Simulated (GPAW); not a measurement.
# Polarising 1T-NiSeTe monolayer with a field along the normal

The dipole of the cell at several fields, atoms fixed. What does the strongest field give, and what length does the slope stand for?

**Method.** GPAW 26.7.0, plane waves (400 eV), PAW setups, PBE, 9×9 mesh, a dipole layer in the vacuum; geometry relaxed without an applied field with GPAW. The cell's area is 11.69 Å², and e/ε0 = 180.95 V Å.

The runs, one held back:

```tsv
field (V/Å)	dipole (e Å)
−0.2	−0.1166
−0.1	−0.0828
−0.05	−0.0659
0.05	−0.0320
0.1	−0.0151
0.2	0.0188
0.3	?
```

**Question.** What is the dipole at 0.3 V/Å?

Worked answer. A line through the 6 points has the slope α = 0.339 e Å per V/Å and the intercept p₀ = −0.0489 e Å (r.m.s. residual 2.7e−05). At 0.3 V/Å it gives p = −0.0489 + 0.339 × 0.3 = 0.0526 e Å; the run gives 0.0529 e Å, so the response stays linear to 0.3 % of the induced part. Dividing by ε0 and the area: α/(ε0 A) = 0.339 × 180.95 / 11.69 = 5.24 Å, against 2.58 Å between the outer nuclei.

Caveats: This is the electronic response alone; ions that move would add to it in polar layers. No run was spin-polarised, so magnetic states weren't tested. Spin-orbit coupling is left out, which matters for the heavier atoms here. Layers with unlike faces were relaxed with their cell in a fully periodic cell without the dipole layer, so their atoms felt a small spurious field.

Wall times in the study that this comes from, which may hold more runs than are used here (GPAW, PBE, NiTeSe, 3 atoms, k-mesh 9×9), all on 1 thread of Arm Neoverse V2, shared host:

| run | cutoff | runs | wall time |
| --- | --- | --- | --- |
| relaxation | 600 eV | 1 | 7.4 min |
| whole script | 400 eV | 8 | 25 s to 2.1 min each |

[Logs are printed without paths, hosts, clocks, repeated set-up lines and the standing remarks that a program may print on its own settings, such as how far it seeks lower states.]
